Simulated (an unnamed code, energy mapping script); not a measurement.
# Ni2H: J from the energies of magnetic orders

Aim: the exchange couplings of Ni2H from the energies of a few collinear orders, and the ordering temperature that they give.

Calculated with the unnamed code; r²SCAN; plane waves, collinear spin, no spin–orbit coupling.

**1. The starting structure**

It takes space group P-3m1 (No. 164, trigonal). Conventional cell: a = 2.643 Å, b = 2.643 Å, c = 4.308 Å, α = 90.00°, β = 90.00°, γ = 120.00°. Ni has 3 H at 1.83 Å nearest. Nearest to H lie 6 Ni at 1.83 Å. Farther neighbours are not listed.

The meta-GGA has less self-interaction than a GGA and tends to give larger moments than a GGA does.

**2. Parallel start in cell A (3 atoms)**

The parallel order is the zero of energy for this cell and mesh.

The input, input.yaml:

```yaml
crystal:
  lattice:
    - [2.643, 0.0, 0.0]
    - [-1.3215, 2.288905142, 0.0]
    - [0.0, 0.0, 4.308]
  atoms:
    - { symbol: Ni, position: [0.333333333, 0.666666667, 0.233], spin: 1.0 }
    - { symbol: Ni, position: [0.666666667, 0.333333333, 0.767], spin: 1.0 }
    - { symbol: H, position: [0.0, 0.0, 0.0] }
magnetization:
  spin_polarized: true
kpoints:
  mp_grid: { grid: [17, 17, 9] }
hamiltonian:
  xc: r2scan
scf:
  occupations: { method: fermi_dirac, width: 0.1 }
output:
  eigenvalues: true
```

Launch:

```bash
$ dft run input.yaml --threads 4 --pin off --max-ram 8192MiB --backend cpu --events-out ev --progress --plain --runs-dir out
```

Numbers of over 12 decimals in the logs are rounded to 6 here.

The program printed:

```text
Engine: dft, aarch64-unknown-linux-gnu
Pseudopotentials: kind: paw
Pseudopotential: Ni, paw, valence charge 18, recommended cutoff 500 eV (meta_gga), Ni.paw
Pseudopotential: H, paw, valence charge 1, recommended cutoff 500 eV (meta_gga), H.paw
Functional definition: r2SCAN
  parameter k0 = 0.174
  parameter k1 = 0.065
  parameter a1 = 4.9479
  exchange = r2scan_x(k0 = k0, k1 = k1, a1 = a1)
  correlation = r2scan_c
Crystal: 3 atoms, lattice volume = 26.062 Å³
Basis set: ecut = 500 eV, 663 PW (Γ), exchange–correlation on 80×80×128 points (64 copies of the dense FFT grid, shifted against one another)
Bands: 24, of which v1, the nominal top of the filled ones, is band 19 counted from 1 (18 counted from 0)
Symmetry: 12 space group operations
Space group: P-3m1 (ITA 164), of the structure as read, at distance tolerance 3.0e-5 Å
Magnetic group: BNS 164.85 (UNI 1315), of the structure as read, at distance tolerance 3.0e-5 Å
k-points: 261 of 2601
Non-local potential: Ni, projectors of the file, l = 0: 3, l = 1: 2, l = 2: 3, l = 3: 1
Non-local potential: H, projectors of the file, l = 0: 2, l = 1: 1
PAW form: soft (Blöchl's): semilocal exchange-correlation on the pseudo side does not see the compensation charge
PAW frozen core: Ni, regenerated for the run's functional (the file was generated under x = pbe(κ = 0.804, μ = 0.219515), c = pbe(β = 0.066725))
PAW one-centre angular grid: Ni, 590 points (default); XC on 160 Gauss nodes
PAW one-centre angular grid: H, 302 points (default); XC on 160 Gauss nodes
Initial density: superposition of atomic densities (chi_scale 0.1, normalization cell)
Starting moments: Σ|m| = 2 μB on 2 of 3 sites
Initial wavefunctions: pseudopotential atomic-orbital guess
Functional: x = r2scan, c = r2scan; τ floored in thin density (d = 2e-4 eV/Å³)
iter 1 solved again at ethr=1.18e-3 eV; its pass at ethr=3.10e-3 eV (dr2=4.36e-1 eV) is discarded
SCF iter   1: F=—  HF=-11703.928720 eV  |F-HF|=—  |Δ(HF+E_count)|=         —  Δρ=2.17e-2 (↑1.72e-2 ↓2.17e-2)  dr2=3.55e-1  dr2_τ=1.08e-2  dr2_m=2.58e-2  M=1.705 μB ∫|m|=1.897 μB  β_m=1.00  ethr=1.18e-3  ⟨swp⟩=3.3  Hψ=72790  notcnv=0
Mixer restart at iter 1: flushing history
preconditioner: auto → none  [metal: Δε(μ)=0.001 eV  Ē_g=9.724 eV  σ=0.100 eV  W_gap=0.00  n_scr=8 (ndim 8)  ℏωp=33.3 eV  f_vac=0.000  D(μ)=4.61/eV (n_scr^D=84)  sad-step TF]
SCF iter   2: F=—  HF=-11704.144430 eV  |F-HF|=—  |Δ(HF+E_count)|=   2.16e-1  Δρ=1.64e-2 (↑1.41e-2 ↓1.64e-2)  dr2=2.04e-1  dr2_τ=6.11e-4  dr2_m=2.20e-3  M=1.598 μB ∫|m|=1.884 μB  β_m=1.00  ethr=9.59e-4  ⟨swp⟩=4.7  Hψ=25525  notcnv=0  defer=5  κ⁻¹=1.0e0(r=1)
SCF iter   3: F=—  HF=-11704.784125 eV  |F-HF|=—  |Δ(HF+E_count)|=         —  Δρ=3.06e-2 (↑7.80e-3 ↓3.06e-2)  dr2=1.14e-1  dr2_τ=9.37e-4  dr2_m=6.78e-2  M=1.374 μB ∫|m|=1.665 μB  β_m=1.00  ethr=5.52e-4  ⟨swp⟩=2.0  Hψ=19043  notcnv=0  defer=41
Mixer restart at iter 3: flushing history
SCF iter   4: F=—  HF=-11705.304940 eV  |F-HF|=—  |Δ(HF+E_count)|=   5.21e-1  Δρ=1.42e-2 (↑4.41e-3 ↓1.42e-2)  dr2=4.33e-2  dr2_τ=5.40e-4  dr2_m=7.86e-3  M=1.303 μB ∫|m|=1.592 μB  β_m=1.00  ethr=3.07e-4  ⟨swp⟩=2.2  Hψ=23200  notcnv=0  defer=41  κ⁻¹=1.0e0(r=1)
SCF iter   5: F=—  HF=-11705.822673 eV  |F-HF|=—  |Δ(HF+E_count)|=   5.18e-1  Δρ=1.25e-2 (↑2.85e-3 ↓1.25e-2)  dr2=3.78e-2  dr2_τ=1.01e-4  dr2_m=6.37e-3  M=1.180 μB ∫|m|=1.457 μB  β_m=1.00  ethr=1.17e-4  ⟨swp⟩=2.5  Hψ=22856  notcnv=0  defer=44  κ⁻¹=8.1e-2(r=2)
SCF iter   6: F=—  HF=-11705.851966 eV  |F-HF|=—  |Δ(HF+E_count)|=   2.93e-2  Δρ=1.19e-2 (↑2.66e-3 ↓1.19e-2)  dr2=3.48e-2  dr2_τ=9.35e-5  dr2_m=5.97e-3  M=1.170 μB ∫|m|=1.445 μB  β_m=1.00  ethr=1.02e-4  ⟨swp⟩=1.0  Hψ=14345  notcnv=0  defer=44  κ⁻¹=6.3e-4(r=3)
SCF iter   7: F=—  HF=-11706.053656 eV  |F-HF|=—  |Δ(HF+E_count)|=   2.02e-1  Δρ=7.66e-3 (↑1.45e-3 ↓7.66e-3)  dr2=1.33e-2  dr2_τ=2.13e-5  dr2_m=2.87e-3  M=1.062 μB ∫|m|=1.313 μB  β_m=1.00  ethr=9.41e-5  ⟨swp⟩=2.1  Hψ=20132  notcnv=0  defer=63  κ⁻¹=5.6e-5(r=4)
[...]
SCF iter   9: F=—  HF=-11706.139389 eV  |F-HF|=—  |Δ(HF+E_count)|=   1.05e-2  Δρ=1.04e-3 (↑1.04e-3 ↓9.34e-4)  dr2=4.12e-5  dr2_τ=1.24e-6  dr2_m=1.75e-4  M=0.935 μB ∫|m|=1.143 μB  β_m=1.00  ethr=1.58e-6  ⟨swp⟩=2.3  Hψ=22997  notcnv=0  defer=106  κ⁻¹=1.4e-5(r=6)
SCF iter  10: F=—  HF=-11706.141711 eV  |F-HF|=—  |Δ(HF+E_count)|=   2.32e-3  Δρ=5.98e-4 (↑5.80e-4 ↓5.98e-4)  dr2=1.52e-5  dr2_τ=4.05e-7  dr2_m=5.73e-5  M=0.921 μB ∫|m|=1.123 μB  β_m=1.00  ethr=1.11e-7  ⟨swp⟩=2.2  Hψ=22571  notcnv=0  defer=106  κ⁻¹=1.4e-5(r=7)
SCF iter  11: F=—  HF=-11706.143477 eV  |F-HF|=—  |Δ(HF+E_count)|=   1.77e-3  Δρ=4.43e-4 (↑1.87e-4 ↓4.43e-4)  dr2=1.25e-5  dr2_τ=1.08e-7  dr2_m=1.76e-5  M=0.906 μB ∫|m|=1.100 μB  β_m=1.00  ethr=4.11e-8  ⟨swp⟩=3.1  Hψ=26665  notcnv=0  defer=106  κ⁻¹=5.4e-6(r=8)
SCF iter  12: F=—  HF=-11706.143906 eV  |F-HF|=—  |Δ(HF+E_count)|=   4.29e-4  Δρ=2.65e-4 (↑7.79e-5 ↓2.65e-4)  dr2=8.80e-6  dr2_τ=4.82e-8  dr2_m=4.59e-6  M=0.896 μB ∫|m|=1.087 μB  β_m=1.00  ethr=3.39e-8  ⟨swp⟩=2.0  Hψ=22501  notcnv=0  defer=105  κ⁻¹=1.5e-5(r=8)
SCF iter  13: F=—  HF=-11706.143982 eV  |F-HF|=—  |Δ(HF+E_count)|=   7.56e-5  Δρ=3.70e-5 (↑2.74e-5 ↓3.70e-5)  dr2=1.94e-7  dr2_τ=3.39e-9  dr2_m=1.50e-8  M=0.889 μB ∫|m|=1.077 μB  β_m=1.00  ethr=2.38e-8  ⟨swp⟩=2.0  Hψ=22173  notcnv=0  defer=106  κ⁻¹=4.1e-6(r=8)
SCF iter  14: F=—  HF=-11706.143983 eV  |F-HF|=—  |Δ(HF+E_count)|=   1.08e-6  Δρ=3.53e-5 (↑3.47e-5 ↓3.53e-5)  dr2=4.92e-8  dr2_τ=1.49e-9  dr2_m=2.08e-7  M=0.888 μB ∫|m|=1.076 μB  β_m=1.00  ethr=5.24e-10  ⟨swp⟩=2.2  Hψ=22729  notcnv=0  defer=106  κ⁻¹=5.2e-7(r=8)
SCF iter  15: F=—  HF=-11706.143985 eV  |F-HF|=—  |Δ(HF+E_count)|=   2.05e-6  Δρ=3.61e-5 (↑1.08e-5 ↓3.61e-5)  dr2=1.98e-7  dr2_τ=7.35e-10  dr2_m=5.59e-8  M=0.889 μB ∫|m|=1.077 μB  β_m=1.00  ethr=1.33e-10  ⟨swp⟩=2.2  Hψ=22748  notcnv=0  defer=106  κ⁻¹=5.0e-7(r=8)
SCF iter  16: F=—  HF=-11706.143986 eV  |F-HF|=—  |Δ(HF+E_count)|=   1.59e-6  Δρ=1.46e-5 (↑9.19e-6 ↓1.46e-5)  dr2=1.91e-8  dr2_τ=2.83e-10  dr2_m=5.49e-9  M=0.890 μB ∫|m|=1.078 μB  β_m=1.00  ethr=1.33e-10  ⟨swp⟩=2.7  Hψ=24657  notcnv=0  defer=106  κ⁻¹=3.2e-6(r=8)
SCF iter  17: F=—  HF=-11706.143987 eV  |F-HF|=—  |Δ(HF+E_count)|=   2.66e-7  Δρ=9.36e-6 (↑6.00e-6 ↓9.36e-6)  dr2=8.99e-9  dr2_τ=1.98e-10  dr2_m=8.60e-10  M=0.890 μB ∫|m|=1.078 μB  β_m=1.00  ethr=5.17e-11  ⟨swp⟩=2.0  Hψ=22476  notcnv=0  defer=106  κ⁻¹=1.1e-5(r=8)
SCF iter  18: F=-11706.143987 eV  HF=-11706.143987 eV  |F-HF|=4.78e-8  |Δ(HF+E_count)|=   1.96e-7  Δρ=4.96e-6 (↑4.96e-6 ↓4.44e-6)  dr2=6.88e-9  dr2_τ=4.01e-11  dr2_m=6.94e-10  M=0.890 μB ∫|m|=1.078 μB  ethr=2.43e-11  ⟨swp⟩=2.9  Hψ=45203  notcnv=0
SCF 1 converged in 18 iterations: F = -11706.143987 eV  dr2 = 6.88e-9
  greatest PAW one-centre occupation: 1.002 electrons in one spin orbital (limit 2), on the Ni atom at site 1 (counted from 0), in its partial waves of l = 1
this state was not tested for a lower state beside it, because the mixer in use, unlike msr1, does not test its closes by its own steps (another_mixer; see scf.mixing.algorithm and scf.lower_state_search)
SCF converged after 18 iterations
Magnetization: 0.8900 μB (18.9450 up, 18.0550 down)
Absolute magnetization: 1.0795 μB (∫|ρ↑−ρ↓|, with the PAW one-centre terms)
Spin contamination: 0.0135 ħ² per cell (⟨S²⟩ above its minimum at these occupations)
Per-site moments (μB) at R_I (Å): [(0.475438, 0.753423), (0.475438, 0.753423), (-0.00957344, 0.753423)]
Free energy (F): -11706.143987 eV
Harris-Foulkes:  -11706.143987 eV  (|F-HF|=4.78e-8)
Internal energy: -11706.017482 eV  (E = F + TS)
E sigma→0 (E₀):  -11706.080734 eV
Entropy (-TS):   -0.126505 eV (-42.168 meV/atom)
Fermi energy:    15.171281 eV
--- Per-component energies (eV) ---
  E_band       = -705.280667
  E_kinetic    = 577.513863
  E_local      = -7471.543173  (includes V_loc(G=0)·N_el)
  E_nonlocal   = 1291.749249
  E_hartree    = 3130.104439
  E_xc         = -164.654313
  E_vxc        = -243.566715  (∫ρ·V_xc dr)
  E_paw        = -3297.166884  (= ΣΔE_a)
  E_vpaw       = -1137.254201  (= ΣTr[D̂ρ^β])
  E_aug_tail   = -0.000007  (compensation charges beyond the density's cutoff)
  E_vtau       = 17.619717  (kinetic-family band-sum trace: ∫τ·v_τ [+ j·A + Jᵃ·Aᵃ] dr)
  E_ewald      = -5771.420519
  E_core_change = -0.600137  (= ΣΔE_core)
  E_smearing   = -0.126505  (= −TS)
  E_closure    = 0.000000  (closes the sum)
  Σ components = -11706.143987   (vs F -11706.143987, Δ=0.00e0)
--- Band table (eV; the first three rows and the last of 522) ---
  k-point 0 ↑: bands = [... 15 lower, 13.0939, 13.5894, 13.5894, 14.3031, 14.3031, 19.3004, 29.0995, 36.6377, ... 1 higher]
  k-point 1 ↑: bands = [... 15 lower, 13.0800, 13.6267, 13.6267, 14.2995, 14.2995, 19.7873, 29.0594, 36.5982, ... 1 higher]
  k-point 2 ↑: bands = [... 15 lower, 13.0336, 13.7263, 13.7263, 14.2833, 14.2833, 21.0326, 28.9283, 34.4309, ... 1 higher]
  k-point 260 ↓: bands = [... 15 lower, 14.2331, 15.0558, 15.0874, 17.5430, 19.1363, 19.7460, 21.4348, 22.5275, ... 1 higher]
```

Run time: 18 s. Hardware: 4 threads of Arm Neoverse V2, shared host; peak memory 0.63 GiB; 67 s of CPU time.

The column dr2 measures how far the density is from self-consistency, as an energy; F and HF (Harris–Foulkes) agree once it is small.

Spin moment in the sphere by atom:

```csv
atom,spin moment in the sphere (μB)
Ni1,0.475
Ni2,0.475
H3,-0.010
```

The run ends ferromagnetic.

**3. Compensated +− start in cell A (3 atoms)**

This order reverses 3 of the 3 neighbours at 2.52 Å, counted for an average magnetic atom.

input.yaml, the sections that differ from step 2:

```yaml
crystal:
  lattice:
    - [2.643, 0.0, 0.0]
    - [-1.3215, 2.288905142, 0.0]
    - [0.0, 0.0, 4.308]
  atoms:
    - { symbol: Ni, position: [0.333333333, 0.666666667, 0.233], spin: 1.0 }
    - { symbol: Ni, position: [0.666666667, 0.333333333, 0.767], spin: -1.0 }
    - { symbol: H, position: [0.0, 0.0, 0.0] }
# magnetization, kpoints, hamiltonian, scf, output: as in step 2
```

The program printed:

```text
[...]
Crystal: 3 atoms, lattice volume = 26.062 Å³
Basis set: ecut = 500 eV, 663 PW (Γ), exchange–correlation on 80×80×128 points (64 copies of the dense FFT grid, shifted against one another)
Bands: 24, of which v1, the nominal top of the filled ones, is band 19 counted from 1 (18 counted from 0)
Symmetry: 6 space group operations
[...]
k-points: 261 of 2601 (time reversal used)
[...]
Starting moments: Σ|m| = 2 μB on 2 of 3 sites
Starting magnetic order: antiferromagnet; an inversion exchanges its spin sublattices: spin-degenerate at every k-point
[...]
SCF iter  20: F=-11706.119939 eV  HF=-11706.119939 eV  |F-HF|=3.28e-8  |Δ(HF+E_count)|=   4.57e-8  Δρ=4.32e-6 (↑4.32e-6 ↓3.81e-6)  dr2=7.95e-9  dr2_τ=2.82e-11  dr2_m=6.62e-10  M=-0.000 μB ∫|m|=0.685 μB  ethr=4.08e-11  ⟨swp⟩=2.9  Hψ=26555  notcnv=0
SCF 1 converged in 20 iterations: F = -11706.119939 eV  dr2 = 7.95e-9
[...]
Starting moments: Σ|m| = 2 μB on 2 of 3 sites; this step starts from the density that it was given
[...]
SCF 2 converged in 7 iterations: F = -11706.143987 eV  dr2 = 1.05e-8
[...]
this SCF's setup event announced max_iter 4: a cap that the engine derives, which gives way to 173 iterations because this look along open shells stands lower than the state that it set out from. From here on the SCF can send more iterations than it announced.
[...]
SCF 3 converged in 8 iterations: F = -11706.143987 eV  dr2 = 2.87e-9
[...]
SCF 4 converged in 3 iterations: F = -11706.143987 eV  dr2 = 1.34e-8
WARN: the starting moments were not kept: 1 of 2 ended reversed and 1 kept their direction, counting a site from 0.1 of the cell's largest site moment. The largest reversed, site 0 (counted from 0, in the order of the report's site_moments_mub), started with +1.0 μB and closes at -4.8e-1 μB in its sphere. The starting moments cancel, and the net magnetisation is 8.9e-1 μB in size, over 0.1 of its absolute magnetisati [...]
SCF converged after 3 iterations
Magnetization: -0.8898 μB (18.0551 up, 18.9449 down)
Absolute magnetization: 1.0792 μB (∫|ρ↑−ρ↓|, with the PAW one-centre terms)
[...]
Per-site moments (μB) at R_I (Å): [(-0.475314, 0.753423), (-0.475337, 0.753423), (0.00956985, 0.753423)]
Free energy (F): -11706.143987 eV
[...]
Internal energy: -11706.017489 eV  (E = F + TS)
E sigma→0 (E₀):  -11706.080738 eV
Entropy (-TS):   -0.126498 eV (-42.166 meV/atom)
Fermi energy:    15.171248 eV
[...]
--- Band table (eV; the first three rows and the last of 522) ---
  k-point 0 ↑: bands = [... 15 lower, 13.8098, 14.1532, 14.1532, 14.9921, 14.9921, 19.7072, 29.0520, 36.7371, ... 1 higher]
  k-point 1 ↑: bands = [... 15 lower, 13.7883, 14.1991, 14.1991, 14.9905, 14.9905, 20.1463, 29.0128, 36.6938, ... 1 higher]
  k-point 2 ↑: bands = [... 15 lower, 13.7290, 14.3137, 14.3137, 14.9796, 14.9796, 21.2987, 28.8899, 34.4880, ... 1 higher]
  k-point 260 ↓: bands = [... 15 lower, 13.6661, 14.2799, 14.3127, 17.0660, 18.9292, 19.5845, 21.2236, 22.3305, ... 1 higher]
```

Wall time 3.3 min (4 threads); peak memory 1.5 GiB; 12 min of CPU time.

Spin moment in the sphere by atom:

```csv
atom,spin moment in the sphere (μB)
Ni1,-0.475
Ni2,-0.475
H3,0.010
```

The run ends ferromagnetic, not as typed: a moment turned or collapsed in the SCF or in the program's search for a lower state.

**4. Parallel start in cell B (6 atoms)**

A new cell needs its own zero of energy.

input.yaml, the sections that differ from step 3:

```yaml
crystal:
  lattice:
    - [-2.643, 0.0, 0.0]
    - [0.0, 4.577810284, 0.0]
    - [1.3215, -2.288905142, -4.308]
  atoms:
    - { symbol: Ni, position: [0.8835, 0.216833334, 0.767], spin: 1.0 }
    - { symbol: Ni, position: [0.3835, 0.716833333, 0.767], spin: 1.0 }
    - { symbol: Ni, position: [0.1165, 0.783166666, 0.233], spin: 1.0 }
    - { symbol: Ni, position: [0.6165, 0.283166667, 0.233], spin: 1.0 }
    - { symbol: H, position: [0.0, 0.0, 0.0] }
    - { symbol: H, position: [0.5, 0.5, 0.0] }
kpoints:
  mp_grid: { grid: [15, 10, 15] }
# magnetization, hamiltonian, scf, output: as in step 3
```

The program printed:

```text
[...]
Crystal: 6 atoms, lattice volume = 52.123 Å³
Basis set: ecut = 500 eV, 1323 PW (Γ), exchange–correlation on 80×144×160 points (64 copies of the dense FFT grid, shifted against one another)
Bands: 47, of which v1, the nominal top of the filled ones, is band 37 counted from 1 (36 counted from 0)
Symmetry: 8 space group operations
[...]
k-points: 608 of 2250
[...]
k-point 0 ↑: bands = [... 33 lower, 13.9774, 14.3033, 14.3038, 14.3854, 14.4496, 14.7011, 15.9094, 19.3003, ... 6 higher]
  k-point 1 ↑: bands = [... 33 lower, 14.1075, 14.3021, 14.3026, 14.3843, 14.4509, 14.5867, 16.0251, 19.4811, ... 6 higher]
  k-point 2 ↑: bands = [... 33 lower, 14.2232, 14.2978, 14.2983, 14.3815, 14.4347, 14.4543, 16.2733, 19.9880, ... 6 higher]
  k-point 607 ↓: bands = [... 33 lower, 15.1002, 15.2342, 15.2546, 15.3435, 15.4929, 16.8574, 17.1225, 20.9020, ... 6 higher]
[key lines of the parts left out:]
SCF converged after 20 iterations
Magnetization: 1.7791 μB (37.8896 up, 36.1104 down)
Free energy (F): -23412.287706 eV
Fermi energy:    15.170955 eV
```

Wall time 2.5 min (4 threads); peak memory 2.5 GiB.

The run ends ferromagnetic. For each magnetic atom its energy differs from the parallel run of the first cell by 0.16 meV, an error that one common reference would have brought in.

**5. Order 4: compensated +−−+, cell B of 6 atoms**

This order reverses 1 of the 3 neighbours at 2.52 Å, counted for an average magnetic atom.

input.yaml, the sections that differ from step 4:

```yaml
crystal:
  lattice:
    - [-2.643, 0.0, 0.0]
    - [0.0, 4.577810284, 0.0]
    - [1.3215, -2.288905142, -4.308]
  atoms:
    - { symbol: Ni, position: [0.8835, 0.216833334, 0.767], spin: 1.0 }
    - { symbol: Ni, position: [0.3835, 0.716833333, 0.767], spin: -1.0 }
    - { symbol: Ni, position: [0.1165, 0.783166666, 0.233], spin: -1.0 }
    - { symbol: Ni, position: [0.6165, 0.283166667, 0.233], spin: 1.0 }
    - { symbol: H, position: [0.0, 0.0, 0.0] }
    - { symbol: H, position: [0.5, 0.5, 0.0] }
# magnetization, kpoints, hamiltonian, scf, output: as in step 4
```

The program printed:

```text
[...]
Crystal: 6 atoms, lattice volume = 52.123 Å³
Basis set: ecut = 500 eV, 1323 PW (Γ), exchange–correlation on 80×144×160 points (64 copies of the dense FFT grid, shifted against one another)
Bands: 47, of which v1, the nominal top of the filled ones, is band 37 counted from 1 (36 counted from 0)
Symmetry: 4 space group operations
[...]
k-points: 608 of 2250
[...]
k-point 0 ↑: bands = [... 33 lower, 14.2727, 14.6490, 14.7080, 14.7879, 14.8774, 15.0856, 15.9982, 19.5176, ... 6 higher]
  k-point 1 ↑: bands = [... 33 lower, 14.3497, 14.6444, 14.7089, 14.7868, 14.8792, 14.9888, 16.1343, 19.6877, ... 6 higher]
  k-point 2 ↑: bands = [... 33 lower, 14.3527, 14.6685, 14.7118, 14.7840, 14.8841, 14.8957, 16.4108, 20.1629, ... 6 higher]
  k-point 607 ↓: bands = [... 33 lower, 14.7112, 14.9406, 14.9488, 15.0058, 15.2088, 16.7047, 16.9610, 20.7661, ... 6 higher]
[key lines of the parts left out:]
SCF converged after 25 iterations
Magnetization: 0.0000 μB (37.0000 up, 37.0000 down)
Free energy (F): -23412.233584 eV
Fermi energy:    15.026382 eV
```

Wall time 2.4 min (4 threads); peak memory 3.6 GiB; 9.3 min of CPU time.

The run ends antiferromagnetic, 13.83 meV a magnetic atom above the parallel order of its cell (energies taken at zero occupation width, not the printed F).

**6. Compensated +−+− start in cell B (6 atoms)**

Reversing part of the moments probes the couplings between the two sets.

input.yaml, the sections that differ from step 5:

```yaml
crystal:
  lattice:
    - [-2.643, 0.0, 0.0]
    - [0.0, 4.577810284, 0.0]
    - [1.3215, -2.288905142, -4.308]
  atoms:
    - { symbol: Ni, position: [0.8835, 0.216833334, 0.767], spin: 1.0 }
    - { symbol: Ni, position: [0.3835, 0.716833333, 0.767], spin: -1.0 }
    - { symbol: Ni, position: [0.1165, 0.783166666, 0.233], spin: 1.0 }
    - { symbol: Ni, position: [0.6165, 0.283166667, 0.233], spin: -1.0 }
    - { symbol: H, position: [0.0, 0.0, 0.0] }
    - { symbol: H, position: [0.5, 0.5, 0.0] }
# magnetization, kpoints, hamiltonian, scf, output: as in step 5
```

The program printed:

```text
Engine: dft, aarch64-unknown-linux-gnu
Pseudopotentials: kind: paw
Pseudopotential: Ni, paw, valence charge 18, recommended cutoff 500 eV (meta_gga), Ni.paw
Pseudopotential: H, paw, valence charge 1, recommended cutoff 500 eV (meta_gga), H.paw
Functional definition: r2SCAN
  parameter k0 = 0.174
  parameter k1 = 0.065
  parameter a1 = 4.9479
  exchange = r2scan_x(k0 = k0, k1 = k1, a1 = a1)
  correlation = r2scan_c
Crystal: 6 atoms, lattice volume = 52.123 Å³
[...]
SCF iter  53: F=-23412.232340 eV  HF=-23412.232339 eV  |F-HF|=1.29e-7  |Δ(HF+E_count)|=  2.91e-11  Δρ=1.32e-5 (↑9.66e-6 ↓1.32e-5)  dr2=1.43e-8  dr2_τ=2.60e-10  dr2_m=5.58e-8  M=-0.000 μB ∫|m|=0.245 μB  β_m=0.30  ethr=5.65e-12  ⟨swp⟩=1.0  Hψ=57152  notcnv=0  defer=2734  κ⁻¹=5.7e-9(r=6)
SCF iter  54: F=-23412.232340 eV  HF=-23412.232339 eV  |F-HF|=1.28e-7  |Δ(HF+E_count)|=  8.59e-10  Δρ=1.33e-5 (↑9.65e-6 ↓1.33e-5)  dr2=1.47e-8  dr2_τ=2.61e-10  dr2_m=5.60e-8  M=-0.000 μB ∫|m|=0.245 μB  β_m=0.30  ethr=5.65e-12  ⟨swp⟩=1.0  Hψ=57152  notcnv=0  defer=2734  κ⁻¹=3.0e-9(r=7)
Error: SIGTERM received: cancelled by the caller after 54 completed SCF iterations
```

Elapsed: 5.6 min, on 4 threads; peak memory 2.5 GiB.

The run was stopped unfinished when the time set aside for it ran out, so what it printed is not taken as a result.

(Continued in part 2 of 2.)

[Logs and program files are shortened in this print: banners, set-up blocks, solver, clock and traceback lines can be left out without a mark of their own.]

[Logs are printed without paths, hosts, clocks, repeated set-up lines and the standing remarks that a program may print on its own settings, such as how far it seeks lower states.]

[Hosts, paths, dates, database ids (printed as entryN), source tags and the programs' standing remarks are cut or masked in the printed files.]

[Where a cell is said to come from a database of computed structures, the database is the Materials Project.]
